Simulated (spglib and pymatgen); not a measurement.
Space group P-62m (No. 189); a = b = 5.996 Å, c = 3.682 Å, α = β = 90.00°, γ = 120.00°

```json
[
 {"atom": "Mn", "site": "3g", "symmetry": "m2m", "x": "0.3948", "y": "0.3948", "z": "0.5000"},
 {"atom": "P", "site": "2c", "symmetry": "-6..", "x": "0.3333", "y": "0.6667", "z": "0.0000"},
 {"atom": "P", "site": "1b", "symmetry": "-62m", "x": "0.0000", "y": "0.0000", "z": "0.5000"},
 {"atom": "Rh", "site": "3f", "symmetry": "m2m", "x": "0.0000", "y": "0.2650", "z": "0.0000"}
]
```

Problem. Which lines does a powder of this crystal give with Ag Kα radiation (λ = 0.560885 Å)?

Solution. Simulated powder pattern, Ag Kα, λ = 0.560885 Å (kinematic, ideal powder, no thermal factors, no anomalous dispersion; the 30 strongest lines at most, above 1 %, up to 2θ = 30°):

```json
[
 {"2θ (°)": "6.19", "I/Imax (%)": "8.1", "hkl": "(1 0 -1 0)"},
 {"2θ (°)": "8.74", "I/Imax (%)": "14", "hkl": "(0001)"},
 {"2θ (°)": "10.72", "I/Imax (%)": "5.0", "hkl": "(1 0 -1 1)"},
 {"2θ (°)": "10.73", "I/Imax (%)": "18", "hkl": "(1 1 -2 0)"},
 {"2θ (°)": "13.86", "I/Imax (%)": "100", "hkl": "(1 1 -2 1)"},
 {"2θ (°)": "15.19", "I/Imax (%)": "37", "hkl": "(2 0 -2 1)"},
 {"2θ (°)": "16.43", "I/Imax (%)": "37", "hkl": "(2 1 -3 0)"},
 {"2θ (°)": "17.53", "I/Imax (%)": "22", "hkl": "(0002)"},
 {"2θ (°)": "18.60", "I/Imax (%)": "1.0", "hkl": "(1 0 -1 2)"},
 {"2θ (°)": "18.64", "I/Imax (%)": "22", "hkl": "(2 1 -3 1)"},
 {"2θ (°)": "18.65", "I/Imax (%)": "21", "hkl": "(3 0 -3 0)"},
 {"2θ (°)": "20.60", "I/Imax (%)": "6.1", "hkl": "(1 1 -2 2)"},
 {"2θ (°)": "20.63", "I/Imax (%)": "2.4", "hkl": "(3 0 -3 1)"},
 {"2θ (°)": "22.46", "I/Imax (%)": "4.4", "hkl": "(3 1 -4 0)"},
 {"2θ (°)": "23.31", "I/Imax (%)": "4.8", "hkl": "(2 2 -4 1)"},
 {"2θ (°)": "24.11", "I/Imax (%)": "23", "hkl": "(2 1 -3 2)"},
 {"2θ (°)": "24.14", "I/Imax (%)": "6.4", "hkl": "(3 1 -4 1)"},
 {"2θ (°)": "24.95", "I/Imax (%)": "4.8", "hkl": "(4 0 -4 0)"},
 {"2θ (°)": "25.70", "I/Imax (%)": "16", "hkl": "(3 0 -3 2)"},
 {"2θ (°)": "26.48", "I/Imax (%)": "9.1", "hkl": "(4 0 -4 1)"},
 {"2θ (°)": "27.23", "I/Imax (%)": "5.3", "hkl": "(3 2 -5 0)"},
 {"2θ (°)": "28.59", "I/Imax (%)": "11", "hkl": "(1 1 -2 3)"},
 {"2θ (°)": "28.63", "I/Imax (%)": "3.9", "hkl": "(3 1 -4 2)"},
 {"2θ (°)": "28.65", "I/Imax (%)": "21", "hkl": "(3 2 -5 1)"},
 {"2θ (°)": "29.28", "I/Imax (%)": "4.7", "hkl": "(2 0 -2 3)"}
]
```

Structure: Materials Project mp-1079405, relaxed with DFT. Worked out with spglib and pymatgen to 0.01 Å.
